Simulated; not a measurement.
InBi is taken in the cubic space group Pm-3m (No. 221), the CsCl type structure, Pearson symbol cP2. Cell: a = b = c = 3.881 Å, α = β = γ = 90.00°. In on 1a is surrounded by 8 Bi at 3.361 Å (cubic). Bi on 1b is coordinated by 8 In at 3.361 Å and 6 Bi at 3.881 Å. (Neighbours: up to the widest gap in distance over summed covalent radii, below 1.35, at either atom.)

Task: Compute the powder pattern for Cu Kα radiation (λ = 1.54184 Å).

Result: Simulated powder pattern, Cu Kα, λ = 1.54184 Å (kinematic, ideal powder, no thermal factors, no anomalous dispersion; the 30 strongest lines at most, above 1 %, up to 2θ = 90°):

```json
[
 {"2θ (°)": "22.91", "d (Å)": "3.881", "I/Imax (%)": "8.8", "hkl": "(100)"},
 {"2θ (°)": "32.63", "d (Å)": "2.744", "I/Imax (%)": "100", "hkl": "(110)"},
 {"2θ (°)": "40.25", "d (Å)": "2.241", "I/Imax (%)": "3.0", "hkl": "(111)"},
 {"2θ (°)": "46.81", "d (Å)": "1.941", "I/Imax (%)": "19", "hkl": "(200)"},
 {"2θ (°)": "52.74", "d (Å)": "1.736", "I/Imax (%)": "4.5", "hkl": "(210)"},
 {"2θ (°)": "58.23", "d (Å)": "1.584", "I/Imax (%)": "39", "hkl": "(211)"},
 {"2θ (°)": "68.36", "d (Å)": "1.372", "I/Imax (%)": "12", "hkl": "(220)"},
 {"2θ (°)": "73.15", "d (Å)": "1.294", "I/Imax (%)": "2.4", "hkl": "(221)+(300)"},
 {"2θ (°)": "77.82", "d (Å)": "1.227", "I/Imax (%)": "17", "hkl": "(310)"},
 {"2θ (°)": "82.41", "d (Å)": "1.170", "I/Imax (%)": "1.4", "hkl": "(311)"},
 {"2θ (°)": "86.96", "d (Å)": "1.120", "I/Imax (%)": "4.4", "hkl": "(222)"}
]
```

The structure was relaxed: r2SCAN, not spin-polarised, no dispersion term. These elements were put into this structure type; it need not be a real phase. (spglib and pymatgen; tolerance 0.01 Å.)
